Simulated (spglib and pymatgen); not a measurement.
Film: SmCdPd, P-62m (No. 189), a = b = 7.6277 Å, c = 3.9997 Å, α = β = 90.00°, γ = 120.00°.

Substrate: AlN, P6₃mc (No. 186), a = b = 3.1286 Å, c = 5.0170 Å, α = β = 90.00°, γ = 120.00°; face (100).

Task: How well do low-index faces of SmCdPd match AlN (100)? Give a small common cell within about 3 % in length and 1 % in angle.

Result: One answer among several that fit: lattice matching after Zur and McGill, cells up to 250 Å², about 3 % in length and 1 % in angle, strain as put on the film; geometry alone, chemistry at the interface ignored.

| film face | film meshes | substrate meshes | area (Å²) | side 1 (Å) | side 2 (Å) | angle (°) | strain 1 (%) | strain 2 (%) |
|---|---|---|---|---|---|---|---|---|
| (001) | none | – | – | – | – | – | – | – |
| (100) | 8 | 15 | 235.4 | 15.05 | 15.64 | 90.0 | -1.3 | -2.2 |
| (110) | 4 | 14 | 219.7 | 13.48 | 16.30 | 89.3 | +2.1 | +1.9 |
| (101) | 4 | 15 | 235.4 | 15.05 | 15.64 | 90.0 | -1.3 | +1.3 |

AlN: Structure: Materials Project mp-661, relaxed with DFT.

Structure: Materials Project mp-1079744, relaxed with DFT. Worked out with spglib and pymatgen to 0.01 Å.
